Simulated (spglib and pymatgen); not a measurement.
Space group P2₁/c (No. 14); a = 8.6604 Å, b = 7.3453 Å, c = 10.3891 Å, α = 90.00°, β = 120.66°, γ = 90.00°

```csv
atom,site,symmetry,x,y,z
K,2d,-1,0.5000,0.0000,0.5000
Au,2a,-1,0.0000,0.0000,0.0000
N,4e,1,0.3030,0.2442,0.1615
N,4e,1,0.1665,0.6076,0.3290
O,4e,1,0.0697,0.4840,0.2492
O,4e,1,0.4350,0.3036,0.2755
O,4e,1,0.2449,0.2963,0.0318
O,4e,1,0.8300,0.1491,0.0413
O,4e,1,0.7325,0.2042,0.1933
O,4e,1,0.2178,0.1061,0.1873
```

Question: Generate every atomic position in the conventional cell.

Answer: 36 atoms, in fractional coordinates:

```json
[
 {"atom": "K", "x": "0.5000", "y": "0.0000", "z": "0.5000"},
 {"atom": "K", "x": "0.5000", "y": "0.5000", "z": "0.0000"},
 {"atom": "Au", "x": "0.0000", "y": "0.0000", "z": "0.0000"},
 {"atom": "Au", "x": "0.0000", "y": "0.5000", "z": "0.5000"},
 {"atom": "N", "x": "0.3030", "y": "0.2442", "z": "0.1615"},
 {"atom": "N", "x": "0.3030", "y": "0.2558", "z": "0.6615"},
 {"atom": "N", "x": "0.6970", "y": "0.7442", "z": "0.3385"},
 {"atom": "N", "x": "0.6970", "y": "0.7558", "z": "0.8385"},
 {"atom": "N", "x": "0.1665", "y": "0.6076", "z": "0.3290"},
 {"atom": "N", "x": "0.1665", "y": "0.8924", "z": "0.8290"},
 {"atom": "N", "x": "0.8335", "y": "0.1076", "z": "0.1710"},
 {"atom": "N", "x": "0.8335", "y": "0.3924", "z": "0.6710"},
 {"atom": "O", "x": "0.0697", "y": "0.0160", "z": "0.7492"},
 {"atom": "O", "x": "0.0697", "y": "0.4840", "z": "0.2492"},
 {"atom": "O", "x": "0.9303", "y": "0.5160", "z": "0.7508"},
 {"atom": "O", "x": "0.9303", "y": "0.9840", "z": "0.2508"},
 {"atom": "O", "x": "0.4350", "y": "0.1964", "z": "0.7755"},
 {"atom": "O", "x": "0.4350", "y": "0.3036", "z": "0.2755"},
 {"atom": "O", "x": "0.5650", "y": "0.6964", "z": "0.7245"},
 {"atom": "O", "x": "0.5650", "y": "0.8036", "z": "0.2245"},
 {"atom": "O", "x": "0.2449", "y": "0.2037", "z": "0.5318"},
 {"atom": "O", "x": "0.2449", "y": "0.2963", "z": "0.0318"},
 {"atom": "O", "x": "0.7551", "y": "0.7037", "z": "0.9682"},
 {"atom": "O", "x": "0.7551", "y": "0.7963", "z": "0.4682"},
 {"atom": "O", "x": "0.1700", "y": "0.6491", "z": "0.4587"},
 {"atom": "O", "x": "0.1700", "y": "0.8509", "z": "0.9587"},
 {"atom": "O", "x": "0.8300", "y": "0.1491", "z": "0.0413"},
 {"atom": "O", "x": "0.8300", "y": "0.3509", "z": "0.5413"},
 {"atom": "O", "x": "0.2675", "y": "0.7042", "z": "0.3067"},
 {"atom": "O", "x": "0.2675", "y": "0.7958", "z": "0.8067"},
 {"atom": "O", "x": "0.7325", "y": "0.2042", "z": "0.1933"},
 {"atom": "O", "x": "0.7325", "y": "0.2958", "z": "0.6933"},
 {"atom": "O", "x": "0.2178", "y": "0.1061", "z": "0.1873"},
 {"atom": "O", "x": "0.2178", "y": "0.3939", "z": "0.6873"},
 {"atom": "O", "x": "0.7822", "y": "0.6061", "z": "0.3127"},
 {"atom": "O", "x": "0.7822", "y": "0.8939", "z": "0.8127"}
]
```

Structure: Materials Project mp-555085, relaxed with DFT. (spglib and pymatgen; tolerance 0.01 Å.)
